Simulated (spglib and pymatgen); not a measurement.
**HfFe$_{2}$: a form to analyse**

Given:

```
CELL_PARAMETERS angstrom
      4.97580     0.00000     0.00000
     -2.48790     4.30917     0.00000
      0.00000     0.00000     8.09083
ATOMIC_POSITIONS crystal
  Hf 0.33333 0.66667 0.06111
  Hf 0.66667 0.33333 0.93889
  Hf 0.66667 0.33333 0.56111
  Hf 0.33333 0.66667 0.43889
  Fe 0.83220 0.66440 0.25000
  Fe 0.16780 0.33560 0.75000
  Fe 0.16780 0.83220 0.75000
  Fe 0.83220 0.16780 0.25000
  Fe 0.33560 0.16780 0.25000
  Fe 0.66440 0.83220 0.75000
  Fe 0.00000 0.00000 0.00000
  Fe 0.00000 0.00000 0.50000
```

Find the space group, the conventional cell and the occupied Wyckoff positions.

Hexagonal, point group 6/mmm, Pearson symbol hP12; the primitive cell holds 12 atoms. Sites, in one of the equivalent choices of origin:

Space group P6₃/mmc (No. 194); a = b = 4.9758 Å, c = 8.0908 Å, α = β = 90.00°, γ = 120.00°

```csv
atom,site,symmetry,x,y,z
Hf,4f,3m.,0.3333,0.6667,0.0611
Fe,6h,mm2,0.3356,0.1678,0.2500
Fe,2a,-3m.,0.0000,0.0000,0.0000
```

Structure: Materials Project mp-956096, relaxed with DFT. By spglib and pymatgen, symprec 0.01 Å.
